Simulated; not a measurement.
System: BaTiO3 (Barioperovskite).

Symmetry: Amm2, No. 38, orthorhombic system. Conventional cell: a = 3.986 Å, b = 5.674 Å, c = 5.690 Å, α = 90.00°, β = 90.00°, γ = 90.00°. Ba has 12 O at 2.77 to 2.92 Å nearest. Ti has 6 O at 1.93 to 2.09 Å nearest. Nearest to O lie 2 Ti at 2.00 Å and 4 Ba at 2.77 to 2.92 Å. O has 2 Ti at 1.93 to 2.09 Å and 4 Ba at 2.81 to 2.84 Å nearest. Farther neighbours and most contacts between anions are not listed.

```yaml
crystal:
  lattice:
    - [3.98550, 0.00000, 0.00000]
    - [0.00000, 2.83690, 2.84515]
    - [0.00000, -2.83690, 2.84515]
  atoms:
    - { symbol: Ba, position: [0.00000, 0.00000, 0.00000] }
    - { symbol: Ti, position: [0.50000, 0.51240, 0.51240] }
    - { symbol: O, position: [0.00000, 0.48740, 0.48740] }
    - { symbol: O, position: [0.50000, 0.50524, 0.99184] }
    - { symbol: O, position: [0.50000, 0.99184, 0.50524] }
```

The cell and positions come from the Crystallography Open Database and are kept as given unless a step says otherwise. Spin-orbit coupling is left out unless a run names it. PAW set soft_1, made with PBE.

Gaps computed with an electronic-structure code without a self-energy: LDA 1.83 eV and PBE0 4.06 eV. The mean ε∞ by LDA perturbation theory is 6.49.

**Question.** Estimate the G0W0@LDA gap with 4×4×4 mesh, 509 empty bands, screening to 230 eV, default PAW files.

About 3.46 eV: on its mesh the run moves the gap from 1.82 eV by +1.64 eV. Among the scalar-relativistic levels given, PBE0 is nearest (+0.60 eV). One-shot corrections scale roughly with one over ε∞, here 0.15. Bands and cutoff are finite, so the gap is not at the basis limit. The miss can reach some tenths of an eV and take either sign; the mesh is an error of its own. The 4×4×4 mesh is coarse for this cell (its supercell is 16 Å along the shortest edge). The RPA ε∞ on it, from the LDA start, is 6.48, 6.55 and 6.61; such meshes misread the long-range screening, most where the gap is narrow. The many-body steps are scalar-relativistic: spin-orbit coupling is not in them.

Wall times in the study that this comes from, which may hold more runs than are used here (BaTiO3, 5 atoms, cutoff 420 eV), all on 1 × NVIDIA H100 80GB HBM3 (shared by up to 6 runs) with 3 threads of AMD EPYC 7R13 (Zen 3), shared host:

| run | level | k-mesh | empty bands | screening cutoff | frequencies | wall time |
| --- | --- | --- | --- | --- | --- | --- |
| SCF and bands | LDA | 6×6×6 | – | – | – | 21 s |
| G0W0 | LDA | 4×4×4 | 509 | 230 eV | contour deformation | 42 s |
| dielectric response | LDA | 6×6×6 | – | – | – | 53 s |
| SCF and bands | PBE0 | 4×4×4 | – | – | – | 27 s |

[Paths, hosts, dates, memory and timing lines, banners, echoed tables and standing remarks are left out of the program output.]

[Logs are printed without paths, hosts, clocks, repeated set-up lines and the standing remarks that a program may print on its own settings, such as how far it seeks lower states.]

[Runs of the session that timed out or met a known fault of the program may be left out.]

[Cells called generated may have been cut or substituted from an entry of the Crystallography Open Database or the Materials Project.]

[Hosts, paths, dates, database ids (printed as entryN), source tags and the programs' standing remarks are cut or masked in the printed files.]
